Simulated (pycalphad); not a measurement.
CALPHAD calculation (pycalphad, COST 507 light-alloy database (1999)), 1 atm. The database dates from 1999; later assessments differ in places, in temperatures and in the compounds included. Phase fractions are per mole of atoms.

Give the equilibrium state of W-94.6Al (at.%) at 777 °C.


```
T = 1050.00 K, P = 101325 Pa, N = 1 mol of atoms
G = -48845 J/mol, H = 25894 J/mol, S = 71.18 J/(mol K)  (SER reference)
chemical potentials (J/mol): W -91637, Al -46402
phase             fraction       x(W)      x(Al)
LIQUID              0.6794   0.000825     0.9992
AL5W                0.3206     0.1667     0.8333
```

Give the equilibrium state of W-94.6Al (at.%) at 1077 °C.


```
T = 1350.00 K, P = 101325 Pa, N = 1 mol of atoms
G = -71622 J/mol, H = 36881 J/mol, S = 80.37 J/(mol K)  (SER reference)
chemical potentials (J/mol): W -94265, Al -70329
phase             fraction       x(W)      x(Al)
LIQUID              0.7791     0.0126     0.9874
AL4W                0.2209     0.2000     0.8000
```

Database names, with the compositions (at.%) that they take in these runs: AL4W: Al 80 W 20; AL5W: Al 83 W 17.
